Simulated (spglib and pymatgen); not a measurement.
Space group Pm-3n (No. 223); a = b = c = 8.490 Å, α = β = γ = 90.00°

| atom | site | symmetry | x | y | z |
|---|---|---|---|---|---|
| K | 2a | m-3. | 0.0000 | 0.0000 | 0.0000 |
| K | 6c | -4m.2 | 0.0000 | 0.5000 | 0.2500 |

What layers does a cut along (001) meet, and what is the surface unit cell?

Surface mesh 8.490 Å × 8.490 Å, angle 90.0°, area 72.09 Å². The stacking repeats (up to a lateral shift) every 8.490 Å. Layers (atoms within 0.1 Å grouped), per mesh:

```
layer  height (Å)  atoms  gap to next (Å)
-----  ----------  -----  ---------------
1            0.00     K3             2.12
2            2.12      K             2.12
3            4.25     K3             2.12
4            6.37      K             2.12
```

Structure: Materials Project mp-1184808, relaxed with DFT. (spglib and pymatgen; tolerance 0.01 Å.)
